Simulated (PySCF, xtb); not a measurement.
C2H6BBr, SMILES CCBBr. The values are those of a single conformer.

Harmonic wavenumbers (cm⁻¹) from GFN2-xTB in xtb at its own minimum, in rising order: 40, 199, 208, 301, 504, 727, 768, 912, 979, 1046, 1059, 1123, 1227, 1319, 1421, 1447, 1508, 1509, 2639, 2904, 2935, 3028, 3034, 3040.

Question: What does PBE-D3(BJ)/def2-SVP run with PySCF give at its own minimum? (The exact figures need the calculation; the answer reports its results.)

Answer: 57, 194, 212, 288, 505, 701, 784, 883, 935, 994, 1026, 1078, 1189, 1289, 1339, 1351, 1423, 1430, 2566, 2904, 2973, 3012, 3058, 3062. Paired by order, the mean absolute difference is 36 cm⁻¹ and the zero-point energies are 48.4 and 47.5 kcal/mol.
